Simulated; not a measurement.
Records of electronic-structure calculations.

```json
{"subject": "Bethe-Salpeter calculation for TlSb4F13 (I4/m)", "lattice_ang": [[-4.8185, 4.8185, 3.292], [4.8185, -4.8185, 3.292], [4.8185, 4.8185, -3.292]], "atoms": [["Tl", 0.5, 0.5, 0.0], ["Sb", 0.0067, 0.2775, 0.2842], ["Sb", 0.2775, 0.9933, 0.2708], ["Sb", 0.9933, 0.7225, 0.7158], ["Sb", 0.7225, 0.0067, 0.7292], ["F", 0.0, 1.0, 0.0], ["F", 0.561, 0.8773, 0.4383], ["F", 0.8773, 0.439, 0.3162], ["F", 0.439, 0.1227, 0.5617], ["F", 0.1227, 0.561, 0.6838], ["F", 0.4302, 0.334, 0.3219], ["F", 0.334, 0.012, 0.9038], ["F", 0.012, 0.1082, 0.6781], ["F", 0.1082, 0.4302, 0.0962], ["F", 0.5698, 0.666, 0.6781], ["F", 0.666, 0.988, 0.0962], ["F", 0.988, 0.8918, 0.3219], ["F", 0.8918, 0.5698, 0.9038]], "method": "Bethe-Salpeter equation with static RPA screening on PBE, plane waves, PAW; PAW set soft_1 (and 1 further level or step)", "program": "unnamed code", "settings_of_one_run": "cutoff 420 eV, 4×4×4 k-mesh, PAW set soft 1, empty bands 496, screening cutoff 150 eV, screening godby needs, QP bands (v1, c1), BSE transition bands (v14, c10), BSE QP source scissors, BSE spin both, BSE broadening 0.15 eV, BSE e max 14 eV, BSE de 0.1 eV, BSE n excitons 12, BSE scissors 2.773 eV", "cost": "2 runs, 5.4 min in all on 1 × NVIDIA H100 80GB HBM3 (shared by 6 runs) with 2 threads of AMD EPYC 7R13 (Zen 3), shared host (the runs of this entry)", "notes": "Geometry: measured cell, ions relaxed with PBE. Limits: no spin-orbit coupling. Averaged over the axes and within the window, the tallest peak of ε₂ lies at 8.2 eV without the electron-hole interaction and at 6.3 eV with it (not always the same feature), and its height goes from 3.8 to 5.7; the share of the area under ε₂ that lies below the direct gap goes from 5 % (broadening alone) to 67 %. One cell of this mesh carries a screened Coulomb term of about 0.56 eV (Madelung constant of a cube times e² over ε∞ and the supercell’s size, a rough estimate for this lattice), and the binding is 2.5 times that, so the term does not set it; only a second mesh can show it settled.", "results": {"direct_gap_of_the_transition_levels": "7.659 eV", "lowest_singlet_exciton": "6.260 eV", "binding_of_the_lowest_state_below_the_direct_gap": "1.399 eV", "first_strong_exciton_over_a_fiftieth_of_the_strongest_listed": "6.260 eV", "lowest_triplet_exciton": "5.147 eV", "bse_settings": "4×4×4 mesh, bands v14 to c10, scissors 2.773 eV, screening to 150 eV, broadening 0.15 eV", "known_limits": "not at the basis limit; no spin-orbit coupling"}}
```

[Paths, hosts, dates, memory and timing lines, banners, echoed tables and standing remarks are left out of the program output.]

[Logs are printed without paths, hosts, clocks, repeated set-up lines and the standing remarks that a program may print on its own settings, such as how far it seeks lower states.]

[Runs of the session that timed out or met a known fault of the program may be left out.]

[Cells called generated may have been cut or substituted from an entry of the Crystallography Open Database or the Materials Project.]

[Hosts, paths, dates, database ids (printed as entryN), source tags and the programs' standing remarks are cut or masked in the printed files.]
